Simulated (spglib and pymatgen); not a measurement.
Film: LaSiPt, I4₁md (No. 109), a = b = 4.2697 Å, c = 14.6113 Å, α = β = γ = 90.00°.

Substrate: ZnO, P6₃mc (No. 186), a = b = 3.2373 Å, c = 5.2221 Å, α = β = 90.00°, γ = 120.00°; face (100).

Question: How well do low-index faces of LaSiPt match ZnO (100)? Give a small common cell within about 3 % in length and 1 % in angle.

Answer: Several could match; the one computed here: lattice matching after Zur and McGill, cells up to 250 Å², about 3 % in length and 1 % in angle, strain as put on the film; geometry alone, chemistry at the interface ignored.

```
film face  film meshes  substrate meshes  area (Å²)  side 1 (Å)  side 2 (Å)  angle (°)  strain 1 (%)  strain 2 (%)
---------  -----------  ----------------  ---------  ----------  ----------  ---------  ------------  ------------
(001)               10                11      186.0        6.14       30.27       89.4          +1.8          +0.3
(100)             none                 –          –           –           –          –             –             –
(110)             none                 –          –           –           –          –             –             –
(101)                6                12      202.9       12.95       15.67       90.0          +1.1          +2.9
```

ZnO: Structure: Materials Project mp-2133, relaxed with DFT.

The structure is the DFT-relaxed one (GGA, GGA+U or r2SCAN) of Materials Project entry mp-1206485. By spglib and pymatgen, symprec 0.01 Å.
